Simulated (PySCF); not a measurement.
Gas-phase reaction: Si(NH2)4 + 3 SiCl4 = 4 SiCl3NH2

Computed with PySCF and rigid-rotor harmonic-oscillator thermochemistry at 1 bar. † marks an energy on the PBE0/def2-TZVP geometry and frequencies; other levels use their own. MP2 and CCSD(T) freeze the core. 6-31G* has spherical d functions here. All species are closed-shell singlets. B3LYP is the form with VWN-RPA correlation. Si(NH2)4, SiCl3NH2: computed as isolated molecules; such fragments, hydroxides, amides, oligomers or adducts are transient or little studied in the gas. MP2 isn't extrapolated to the basis-set limit. CCSD(T) isn't extrapolated to the basis-set limit.

```csv
level,"ΔH°(298 K), kJ"
B3LYP/6-31G*,-69
B3LYP/def2-TZVP†,-46
CCSD(T)/def2-SVP†,…
HF/6-31G*,…
HF/def2-TZVP†,…
MP2/def2-SVP†,-54
PBE/def2-TZVP†,-41
PBE0/def2-SVP†,-63
PBE0/def2-TZVP,-46
LDA/def2-TZVP†,-43
ωB97M-V/def2-TZVP†,…
```

Fill in the missing entries.


- CCSD(T)/def2-SVP†, ΔH°(298 K), kJ: -50
- HF/6-31G*, ΔH°(298 K), kJ: -82
- HF/def2-TZVP†, ΔH°(298 K), kJ: -59
- ωB97M-V/def2-TZVP†, ΔH°(298 K), kJ: -45
